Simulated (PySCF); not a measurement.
Gas-phase reaction: 2 SeO2 + 5 C → CSe2 + 4 CO

Energies from PySCF (xtb for GFN2), thermal terms from the rigid-rotor harmonic-oscillator model, ideal gas at 1 bar. † marks an energy on the PBE0/def2-TZVP geometry and frequencies; other levels use their own. MP2 freezes the core. Open shells (unrestricted): C (multiplicity 3, electronic degeneracy 9); the rest are closed-shell singlets. GFN2 has no spin-polarisation term. Spin-orbit splitting is ignored; it lowers the true energy and changes the entropy of C. B3LYP is the form with VWN-RPA correlation. Se: all electrons, no relativistic terms. MP2 isn't extrapolated to the basis-set limit; its ΔH°(298 K) is -3727.2 kJ in def2-SVP and -3596.6 kJ in def2-TZVPP. The harmonic model lacks anharmonicity and excited electronic states, which grow with temperature; levels with a mode under 35 cm⁻¹ are left out.

| level | ΔE electronic, kJ | ΔH°(298 K), kJ | ΔS°(298 K), J/K | ΔG°(600 K), kJ |
|---|---|---|---|---|
| B3LYP/def2-TZVP† | -3578 | -3546 | -262 | -3386 |
| BLYP/def2-TZVP† | -3562 | -3530 | -262 | -3369 |
| GFN2-xTB | -3925 | -3891 | -258 | -3733 |
| MP2/def2-TZVPP† | -3629 | -3597 | -262 | -3436 |
| r2SCAN/def2-TZVP† | -3535 | -3503 | -262 | -3342 |
| LDA/def2-TZVP† | -3886 | -3854 | -262 | -3694 |
| ωB97M-V/def2-TZVP† | -3649 | -3617 | -262 | -3457 |
ΔH° is lowest at GFN2-xTB and highest at r2SCAN/def2-TZVP†. No reference value is set beside these.
